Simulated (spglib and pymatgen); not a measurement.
```yaml
crystal:
  lattice:
    - [11.94341, -2.96877, 0.00000]
    - [11.94341, 2.96877, 0.00000]
    - [0.00000, 0.00000, 4.88309]
  atoms:
    - { symbol: Ni, position: [0.38420, 0.49120, 0.92530] }
    - { symbol: Ni, position: [0.61580, 0.50880, 0.42530] }
    - { symbol: Ni, position: [0.50880, 0.61580, 0.92530] }
    - { symbol: Ni, position: [0.49120, 0.38420, 0.42530] }
    - { symbol: Ni, position: [0.09220, 0.20460, 0.91150] }
    - { symbol: Ni, position: [0.90780, 0.79540, 0.41150] }
    - { symbol: Ni, position: [0.79540, 0.90780, 0.91150] }
    - { symbol: Ni, position: [0.20460, 0.09220, 0.41150] }
    - { symbol: Ni, position: [0.76460, 0.64820, 0.87920] }
    - { symbol: Ni, position: [0.23540, 0.35180, 0.37920] }
    - { symbol: Ni, position: [0.35180, 0.23540, 0.87920] }
    - { symbol: Ni, position: [0.64820, 0.76460, 0.37920] }
    - { symbol: Ni, position: [0.95050, 0.04950, 0.39740] }
    - { symbol: Ni, position: [0.04950, 0.95050, 0.89740] }
    - { symbol: P, position: [0.11710, 0.74610, 0.59590] }
    - { symbol: P, position: [0.88290, 0.25390, 0.09590] }
    - { symbol: P, position: [0.25390, 0.88290, 0.59590] }
    - { symbol: P, position: [0.74610, 0.11710, 0.09590] }
    - { symbol: P, position: [0.83860, 0.45260, 0.56790] }
    - { symbol: P, position: [0.16140, 0.54740, 0.06790] }
    - { symbol: P, position: [0.54740, 0.16140, 0.56790] }
    - { symbol: P, position: [0.45260, 0.83860, 0.06790] }
    - { symbol: P, position: [0.98250, 0.59630, 0.72230] }
    - { symbol: P, position: [0.01750, 0.40370, 0.22230] }
    - { symbol: P, position: [0.40370, 0.01750, 0.72230] }
    - { symbol: P, position: [0.59630, 0.98250, 0.22230] }
    - { symbol: P, position: [0.68740, 0.31260, 0.73450] }
    - { symbol: P, position: [0.31260, 0.68740, 0.23450] }
```

Question: Convert this structure to an XYZ file.

Answer: 
```xyz
28
Lattice="11.9434 -2.9688 0.0000 11.9434 2.9688 0.0000 0.0000 0.0000 4.8831" Properties=species:S:1:pos:R:3 pbc="T T T"
Ni    10.4553     0.3177     4.5183
Ni    13.4316    -0.3177     2.0768
Ni    13.4316     0.3177     4.5183
Ni    10.4553    -0.3177     2.0768
Ni     3.5448     0.3337     4.4509
Ni    20.3420    -0.3337     2.0094
Ni    20.3420     0.3337     4.4509
Ni     3.5448    -0.3337     2.0094
Ni    16.8737    -0.3456     4.2932
Ni     7.0132     0.3456     1.8517
Ni     7.0132    -0.3456     4.2932
Ni    16.8737     0.3456     1.8517
Ni    11.9434    -2.6749     1.9405
Ni    11.9434     2.6749     4.3821
P     10.3096     1.8674     2.9098
P     13.5773    -1.8674     0.4683
P     13.5773     1.8674     2.9098
P     10.3096    -1.8674     0.4683
P     15.4213    -1.1459     2.7731
P      8.4655     1.1459     0.3316
P      8.4655    -1.1459     2.7731
P     15.4213     1.1459     0.3316
P     18.8563    -1.1465     3.5271
P      5.0306     1.1465     1.0855
P      5.0306    -1.1465     3.5271
P     18.8563     1.1465     1.0855
P     11.9434    -1.1127     3.5866
P     11.9434     1.1127     1.1451
```

Structure: Materials Project mp-1194315, relaxed with DFT. By spglib and pymatgen, symprec 0.01 Å.
